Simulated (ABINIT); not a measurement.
ABINIT 10.0.3, DFT, PBE, plane waves, JTH v2.0 PBE PAW: ScHO2 (from the phase in space group 166, mp-1101377), 4 atoms. Basis and mesh were picked for this test and aren't claimed converged.

| Property | Value |
|---|---|
| cell | 4.90, 4.90, 4.90 Å; 38.5, 38.5, 38.5° |
| task | scf |
| ecut | 25 Ha |
| pawecutdg | 50 Ha |
| nband | 16 |
| k mesh (ngkpt) | 6×6×6 |
| shiftk | 0×0×0 |
| nstep | 100 |
| tolvrs | 1e-09 |
| occopt | 1 |
| prtwf | 0 |
| prtden | 0 |
| paral_kgb | 1 |
| ranks over k-points and spins (np_spkpt) | 2 |
| ranks over bands (npband) | 1 |
| ranks over FFT planes (npfft) | 1 |
| bands a rank in one block (bandpp) | 16 |
| wfoptalg | 114 |
| nline | 4 (default) |
| kptopt | 1 (default) |
| k-points after symmetry | 32 |
| bands | 16 |
| symmetry operations | 12 |

Settings of this run: diemac = 12, iscf = 17, iprcel = 0, npulayit = 7, dielng = 1.07748, diemix = 0.2; 2 ranks.

```tsv
iteration	deltaE (Ha)	residm	nres2
1	-8.026E+01	1.982E-04	1.457E+02
2	9.255E-02	3.348E-05	4.230E+01
3	3.844E-02	3.025E-05	7.425E+00
4	7.880E-04	1.465E-05	3.078E+00
5	2.500E-03	2.027E-06	1.918E-01
6	-2.187E-04	1.625E-06	2.253E-02
7	-6.376E-05	2.935E-07	5.905E-02
8	-1.339E-05	8.509E-08	5.647E-04
9	-5.053E-06	2.994E-08	2.907E-04
10	-2.480E-07	2.222E-09	2.452E-05
11	-1.335E-07	1.178E-09	2.845E-06
12	-4.670E-08	1.779E-10	1.380E-06
13	-3.011E-08	5.332E-11	7.460E-07
14	-1.881E-08	5.625E-11	4.775E-07
15	-1.174E-08	1.120E-11	3.042E-07
16	-7.759E-09	4.626E-12	1.947E-07
17	-5.013E-09	1.606E-12	1.245E-07
18	-3.173E-09	5.625E-13	7.968E-08
19	-2.016E-09	2.083E-13	5.098E-08
20	-1.299E-09	3.404E-14	3.263E-08
21	-8.348E-10	3.031E-14	2.088E-08
22	-5.327E-10	7.020E-15	1.336E-08
23	-3.398E-10	4.583E-15	8.553E-09
24	-2.192E-10	2.285E-15	5.474E-09
25	-1.384E-10	1.827E-15	3.503E-09
26	-9.038E-11	8.852E-16	2.242E-09
27	-5.690E-11	4.912E-16	1.435E-09
28	-3.671E-11	6.612E-17	9.184E-10
```

It converged after 28 SCF iterations.

Problem. Which change of one setting makes this cycle converge in far fewer steps?

Solution. One answer among several that fit: diemix = 0.7 (default) (12 SCF iterations) or diemix = 0.4 (13 SCF iterations), all else kept. The first change moves the result by: energy under 0.001 meV/atom, forces (largest component) 0.0022 meV/Å, pressure equal as printed. Counts are of single runs.
